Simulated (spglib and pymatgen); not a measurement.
Total pair distribution g(r) of the ideal crystal, all pairs weighted alike, broadened by a Gaussian of σ = 0.08 Å:

(r (Å), g(r)): (2.0, 0.00); (2.1, 0.04); (2.2, 0.69); (2.3, 2.43); (2.4, 1.80); (2.5, 0.28); (2.6, 0.01); (2.7, 0.04); (2.8, 0.71); (2.9, 3.04); (3.0, 4.45); (3.1, 3.31); (3.2, 0.99); (3.3, 0.08); (3.4, 0.04); (3.5, 0.16); (3.6, 0.15); (3.7, 0.13); (3.8, 0.51); (3.9, 1.38); (4.0, 2.79); (4.1, 1.80); (4.2, 0.32); (4.3, 0.54); (4.4, 1.08); (4.5, 0.61); (4.6, 0.66); (4.7, 0.88); (4.8, 0.40); (4.9, 0.75); (5.0, 1.87); (5.1, 1.49); (5.2, 0.41); (5.3, 0.38); (5.4, 0.62); (5.5, 1.26); (5.6, 2.08); (5.7, 1.04); (5.8, 0.21); (5.9, 0.48); (6.0, 1.02)

Q: Pick the candidate that matches the pair distribution.
A. Dy(Ni2As)2, P4₂/mnm (No. 136), a = b = 7.1954 Å, c = 3.7371 Å, α = β = γ = 90.00°
B. Dy2GaNi2, Immm (No. 71), a = 4.1661 Å, b = 5.3015 Å, c = 8.1761 Å, α = β = γ = 90.00°
C. Dy(SiNi)2, I4/mmm (No. 139), a = b = 3.9399 Å, c = 9.4782 Å, α = β = γ = 90.00°
D. DyNiAs, P6₃/mmc (No. 194), a = b = 4.0310 Å, c = 15.3188 Å, α = β = 90.00°, γ = 120.00°

A: D, DyNiAs, P6₃/mmc (No. 194), a = b = 4.0310 Å, c = 15.3188 Å, α = β = 90.00°, γ = 120.00°

Other candidates: Dy2GaNi2, DFT-relaxed, Materials Project mp-1206933; Dy(Ni2As)2, DFT-relaxed, Materials Project mp-11340; Dy(SiNi)2, DFT-relaxed, Materials Project mp-4692.

Structure: Materials Project mp-1212806, relaxed with DFT. By spglib and pymatgen, symprec 0.01 Å.
